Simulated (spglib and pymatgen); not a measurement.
## Ti$_{4}$Cu$_{2}$O: a form to analyse

A powder of Ti$_{4}$Cu$_{2}$O is cubic.

Simulated powder pattern, Fe Kα, λ = 1.93735 Å (kinematic, ideal powder, no thermal factors, no anomalous dispersion; the 18 strongest lines at most, above 1 %, up to 2θ = 90°):

```tsv
2θ (°)	I/Imax (%)
16.93	9.5
27.82	2.3
32.74	2.0
34.24	2.3
39.75	3.6
43.48	1.4
49.21	27
52.41	100
57.47	22
60.37	3.6
61.31	15
67.74	1.2
68.63	4.5
72.14	3.4
74.73	6.6
78.98	2.5
81.50	2.6
```

What lattice and cell parameters give these lines?

With 1/d² = (h² + k² + l²)/a², the values of sin²θ stand in the ratios 3 : 8 : 11 : 12 : 16 : 19 : 24 : 27 : 32 : 35 : 36 : 43 : 44 : 48 : 51 : 56 : 59. Centring F, a = b = c = 11.398 Å, α = β = γ = 90.00°. Lines: 16.93° (111), 27.82° (220), 32.74° (311), 34.24° (222), 39.75° (400), 43.48° (331), 49.21° (422), 52.41° (511)+(333), 57.47° (440), 60.37° (531), 61.31° (442), 67.74° (533), 68.63° (622), 72.14° (444), 74.73° (711), 78.98° (642), 81.50° (731)+(553). The structure behind the pattern has space group Fd-3m, origin choice 1 (No. 227); the lines alone need not fix it.

Structure: Materials Project mp-22432, relaxed with DFT. Analysis: spglib and pymatgen, 0.01 Å.
